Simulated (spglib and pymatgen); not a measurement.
**Ce(CoGe)$_{2}$: a form to analyse**

A powder of Ce(CoGe)₂ is tetragonal.

Simulated powder pattern, Fe Kα, λ = 1.93735 Å (kinematic, ideal powder, no thermal factors, no anomalous dispersion; the 18 strongest lines at most, above 1 %, up to 2θ = 90°):

| 2θ (°) | I/Imax (%) |
|---|---|
| 29.49 | 6.0 |
| 38.61 | 29 |
| 44.90 | 100 |
| 45.54 | 79 |
| 47.48 | 4.2 |
| 55.75 | 65 |
| 62.79 | 9.3 |
| 64.33 | 1.5 |
| 67.40 | 18 |
| 74.27 | 48 |
| 76.19 | 4.0 |
| 82.78 | 22 |
| 87.01 | 24 |

Q: What lattice and cell parameters give these lines?

A: Centring I, a = b = 4.144 Å, c = 9.625 Å, α = β = γ = 90.00°. Lines: 29.49° (101), 38.61° (110), 44.90° (103), 45.54° (112), 47.48° (004), 55.75° (200), 62.79° (114), 64.33° (211), 67.40° (105), 74.27° (213), 76.19° (204), 82.78° (220), 87.01° (116). The structure behind the pattern has space group I4/mmm (No. 139); the lines alone need not fix it.

The structure is the DFT-relaxed one (GGA, GGA+U or r2SCAN) of Materials Project entry mp-20933. Worked out with spglib and pymatgen to 0.01 Å.
